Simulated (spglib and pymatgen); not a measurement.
## Dy$_{3}$Mg: one structure

The cell below is in an arbitrary setting: basis, origin, orientation and order of atoms are not standard.

```xyz
4
Lattice="2.5374 4.3512 0.0938 8.2282 -4.8953 4.5009 6.8596 -6.9585 1.9396" Properties=species:S:1:pos:R:3 pbc="T T T"
Dy     9.5052    -6.0953     4.8098
Dy    12.9050    -5.1595     4.7166
Dy     6.9079    -1.6164     2.5900
Mg     7.5222    -4.8874     2.4193
```

**Question.** Reduce this cell to its standard setting and name the space group.

**Answer.** Tetragonal, point group 4/mmm, Pearson symbol tP4; the primitive cell holds 4 atoms. Sites, in one of the equivalent choices of origin:

Space group P4/mmm (No. 123); a = b = 3.562 Å, c = 9.303 Å, α = β = γ = 90.00°

| atom | site | symmetry | x | y | z |
|---|---|---|---|---|---|
| Dy | 2h | 4mm | 0.5000 | 0.5000 | 0.2346 |
| Dy | 1b | 4/mmm | 0.0000 | 0.0000 | 0.5000 |
| Mg | 1a | 4/mmm | 0.0000 | 0.0000 | 0.0000 |

Coordinates from mp-1225309 of the Materials Project (computed, not measured). Analysis: spglib and pymatgen, 0.01 Å.
